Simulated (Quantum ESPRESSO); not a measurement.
Cs₂KSbI₆, space group Fm-3m (No. 225):

```xyz
10
Lattice="0.0000 6.4158 6.4158 6.4158 0.0000 6.4158 6.4158 6.4158 0.0000" Properties=species:S:1:pos:R:3 pbc="T T T"
K      6.4158     6.4158     6.4158
Cs     9.6236     9.6236     9.6236
Cs     3.2079     3.2079     3.2079
Sb     0.0000     0.0000     0.0000
I      3.0294     6.4158     6.4158
I      9.8021     6.4158     6.4158
I      6.4158     3.0294     6.4158
I      6.4158     9.8021     6.4158
I      6.4158     6.4158     3.0294
I      6.4158     6.4158     9.8021
```
The geometry is a computed Materials Project entry, not a measured one. It is Cs2KSbI6 in Fm-3m; whether this form has been observed was not checked. Stability against distortions was not tested.

```csv
site,Wyckoff letter,site symmetry
K,b,m-3m
Cs,c,-43m
Sb,a,m-3m
I,e,4mm
```

Cores are frozen. I had no test against all-electron runs. Spin–orbit coupling is left out, a limit on I.

Task: Where does symmetry force the field gradient to vanish or to be axial, and what does PBE PAW (JTH datasets; density from pw.x of a modified build of Quantum ESPRESSO, gradients reconstructed from it by a script) give?

Result: 
| site | by symmetry | Vzz (a.u.) | η_Q |
|---|---|---|---|
| K | vanishes (cubic site) | 0 | – |
| Cs | vanishes (cubic site) | 0 | – |
| Sb | vanishes (cubic site) | 0 | – |
| I | axial, η = 0 (an axis of order 3 or more) | 3.982 | 0.00 |
